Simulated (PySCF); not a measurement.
C2H6Al2Br4, singlet, at a GFN2-xTB geometry (such geometries of metal compounds can be far from the true shape), with bond 7-1 at 1.3 times its length; DF-R2SCAN/STO-3G (PySCF).

The PySCF input:
```python
from pyscf import gto, scf, dft

mol = gto.Mole()
mol.atom = '''
    Al    1.27850792   -0.00224557   -0.01750719
    Al   -1.28033339    0.00212614    0.07109735
    C    -0.00008614    1.78419474   -0.02789524
    H     0.87773782    2.28582649    0.42987077
    H    -0.84316632    2.28607230    0.49095091
    H    -0.03672415    2.16024312   -1.06329595
    Br    2.83852726   -0.00067011    2.45383449
    Br    2.24117416   -0.00206595   -2.04753026
    C    -0.00806827   -1.78449920   -0.02022255
    H    -0.88134148   -2.27802644    0.45638156
    H     0.84042590   -2.28972051    0.48478620
    H     0.00118816   -2.16567511   -1.05435175
    Br   -2.34405030    0.00780940    2.05132610
    Br   -2.37237413   -0.00457666   -1.89167234
'''
mol.basis = 'sto-3g'
mol.verbose = 4
mol.build()

mf = dft.RKS(mol)
mf.xc = 'r2scan'
mf = mf.density_fit(auxbasis='def2-universal-jkfit')
mf.kernel()
```

What the program printed (banner, timings and long lists left out):

```
PySCF version 2.14.0

[INPUT] verbose = 4
[INPUT] num. atoms = 14
[INPUT] num. electrons = 184
[INPUT] charge = 0
[INPUT] spin (= nelec alpha-beta = 2S) = 0
[INPUT] symmetry False subgroup None
[INPUT] Mole.unit = angstrom
[INPUT] Symbol           X                Y                Z      unit          X                Y                Z       unit  Magmom
[INPUT]  1 Al     1.278507920000  -0.002245570000  -0.017507190000 AA    2.416029816887  -0.004243512294  -0.033083794311 Bohr   0.0
[INPUT]  2 Al    -1.280333390000   0.002126140000   0.071097350000 AA   -2.419479455236   0.004017822302   0.134354519682 Bohr   0.0
[INPUT]  3 C     -0.000086140000   1.784194740000  -0.027895240000 AA   -0.000162781008   3.371639411490  -0.052714363779 Bohr   0.0
[INPUT]  4 H      0.877737820000   2.285826490000   0.429870770000 AA    1.658684088973   4.319586034376   0.812338024256 Bohr   0.0
[INPUT]  5 H     -0.843166320000   2.286072300000   0.490950910000 AA   -1.593353422257   4.320050547955   0.927762760506 Bohr   0.0
[INPUT]  6 H     -0.036724150000   2.160243120000  -1.063295950000 AA   -0.069398585657   4.082267859276  -2.009338134859 Bohr   0.0
[INPUT]  7 Br     2.838527260000  -0.000670110000   2.453834490000 AA    5.364039118512  -0.001266324373   4.637075141112 Bohr   0.0
[INPUT]  8 Br     2.241174160000  -0.002065950000  -2.047530260000 AA    4.235205359852  -0.003904079687  -3.869271423159 Bohr   0.0
[INPUT]  9 C     -0.008068270000  -1.784499200000  -0.020222550000 AA   -0.015246820599  -3.372214757505  -0.038215081040 Bohr   0.0
[INPUT] 10 H     -0.881341480000  -2.278026440000   0.456381560000 AA   -1.665494019419  -4.304846076118   0.862436156702 Bohr   0.0
[INPUT] 11 H      0.840425900000  -2.289720510000   0.484786200000 AA    1.588174778991  -4.326944665699   0.916113146969 Bohr   0.0
[INPUT] 12 H      0.001188160000  -2.165675110000  -1.054351750000 AA    0.002245296992  -4.092532832687  -1.992436046456 Bohr   0.0
[INPUT] 13 Br    -2.344050300000   0.007809400000   2.051326100000 AA   -4.429613089205   0.014757627197   3.876444521172 Bohr   0.0
[INPUT] 14 Br    -2.372374130000  -0.004576660000  -1.891672340000 AA   -4.483137370703  -0.008648633965  -3.574742640015 Bohr   0.0

nuclear repulsion = 1927.99438693744
number of shells = 54
number of NR pGTOs = 318
number of NR cGTOs = 106
basis = sto-3g
ecp = {}

******** <class 'pyscf.df.df_jk.DFRKS'> ********
method = DFRKS
initial guess = minao
damping factor = 0
level_shift factor = 0
DIIS = <class 'pyscf.scf.diis.CDIIS'>
diis_start_cycle = 1
diis_space = 8
diis_damp = 0
SCF conv_tol = 1e-09
SCF conv_tol_grad = None
SCF max_cycles = 50
direct_scf = False
XC library pyscf.dft.libxc version 7.1.2
    S. Lehtola, C. Steigemann, M. J. T. Oliveira, and M. A. L. Marques,  SoftwareX 7, 1–5 (2018)
XC functionals = r2scan
    J. W. Furness, A. D. Kaplan, J. Ning, J. P. Perdew, and J. Sun,  J. Phys. Chem. Lett. 11, 8208–8215 (2020)
    J. W. Furness, A. D. Kaplan, J. Ning, J. P. Perdew, and J. Sun,  J. Phys. Chem. Lett. 11, 9248–9248 (2020)
    J. W. Furness, A. D. Kaplan, J. Ning, J. P. Perdew, and J. Sun,  J. Phys. Chem. Lett. 11, 8208–8215 (2020)
    J. W. Furness, A. D. Kaplan, J. Ning, J. P. Perdew, and J. Sun,  J. Phys. Chem. Lett. 11, 9248–9248 (2020)
radial grids:
    Treutler-Ahlrichs [JCP 102, 346 (1995); DOI:10.1063/1.469408] (M4) radial grids

becke partition: Becke, JCP 88, 2547 (1988); DOI:10.1063/1.454033
pruning grids: <function nwchem_prune>
grids dens level: 3
symmetrized grids: False
atomic radii adjust function: <function treutler_atomic_radii_adjust>
small_rho_cutoff = 0
Set gradient conv threshold to 3.16228e-05
Initial guess from minao.
tot grids = 207144
init E= -10728.3792254968
  HOMO = -0.669836504229411  LUMO = -0.451437806436986  gap/eV = 5.94293
cycle= 1 E= -10742.0868563661  delta_E= -13.7  |g|= 0.717  |ddm|= 4.29
  HOMO = -0.0218679247349342  LUMO = -0.0171707392595803  gap/eV = 0.12782
cycle= 2 E= -10739.8731486936  delta_E= 2.21  |g|= 2.32  |ddm|= 6.22
  HOMO = -0.120658260660586  LUMO = -0.0433452315935569  gap/eV = 2.10379
cycle= 3 E= -10742.3382745731  delta_E= -2.47  |g|= 0.405  |ddm|= 5.22
  HOMO = -0.0514380582259288  LUMO = -0.00414990904095547  gap/eV = 1.28678
cycle= 4 E= -10742.3584448591  delta_E= -0.0202  |g|= 0.273  |ddm|= 1.49
  HOMO = -0.0917546414506992  LUMO = -0.010748682911683  gap/eV = 2.20428
cycle= 5 E= -10742.4135564282  delta_E= -0.0551  |g|= 0.0292  |ddm|= 0.818
  HOMO = -0.105628271469953  LUMO = -0.0187894383930175  gap/eV = 2.36301
cycle= 6 E= -10742.4141977566  delta_E= -0.000641  |g|= 0.0147  |ddm|= 0.123
  HOMO = -0.105637544714597  LUMO = -0.0181195235021909  gap/eV = 2.38149
cycle= 7 E= -10742.4142929617  delta_E= -9.52e-05  |g|= 0.00125  |ddm|= 0.0307
  HOMO = -0.105203093430317  LUMO = -0.017822995113828  gap/eV = 2.37773
cycle= 8 E= -10742.4142936461  delta_E= -6.84e-07  |g|= 0.00046  |ddm|= 0.00371
  HOMO = -0.105295587406046  LUMO = -0.017842859787599  gap/eV = 2.37971
cycle= 9 E= -10742.414293755  delta_E= -1.09e-07  |g|= 9.59e-05  |ddm|= 0.00141
  HOMO = -0.105285353768636  LUMO = -0.0178385902182194  gap/eV = 2.37955
cycle= 10 E= -10742.4142937608  delta_E= -5.77e-09  |g|= 1.5e-05  |ddm|= 0.000282
  HOMO = -0.105283446818435  LUMO = -0.0178377819966951  gap/eV = 2.37952
cycle= 11 E= -10742.4142937609  delta_E= -8.91e-11  |g|= 7.76e-06  |ddm|= 4.43e-05
  HOMO = -0.105282886673287  LUMO = -0.017838040337284  gap/eV = 2.37950
Extra cycle  E= -10742.4142937609  delta_E= 2.36e-11  |g|= 1.25e-05  |ddm|= 3.37e-05
converged SCF energy = -10742.4142937609
```
